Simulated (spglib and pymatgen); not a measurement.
Space group P-62m (No. 189); a = b = 7.6236 Å, c = 4.0196 Å, α = β = 90.00°, γ = 120.00°

| atom | site | symmetry | x | y | z |
|---|---|---|---|---|---|
| Yb | 3g | m2m | 0.5922 | 0.5922 | 0.5000 |
| In | 3f | m2m | 0.2583 | 0.2583 | 0.0000 |
| Pd | 1b | -62m | 0.0000 | 0.0000 | 0.5000 |
| Pd | 2c | -6.. | 0.3333 | 0.6667 | 0.0000 |

In the conventional cell, repeated periodically, the Yb atom at (0.5922, 0.5922, 0.5000) of the first cell is replaced by Sc; no atom relaxes.

Q: Which space group has the crystal after this change?

A: Orthorhombic, point group mm2 (order 4, from 12), Pearson symbol oS18. (No energy is implied.) Sites in one of the equivalent settings:

Space group Amm2 (No. 38); a = 4.0196 Å, b = 13.2044 Å, c = 7.6236 Å, α = β = γ = 90.00°

```csv
atom,site,symmetry,x,y,z
Sc,2b,mm2,0.5000,0.5000,0.0922
Yb,4e,m..,0.5000,0.2039,0.2039
In,2a,mm2,0.0000,0.0000,0.2583
In,4d,m..,0.0000,0.3708,0.3708
Pd,2b,mm2,0.5000,0.5000,0.5000
Pd,4d,m..,0.0000,0.3333,0.0000
```

Coordinates from mp-21499 of the Materials Project (computed, not measured). Analysis: spglib and pymatgen, 0.01 Å.
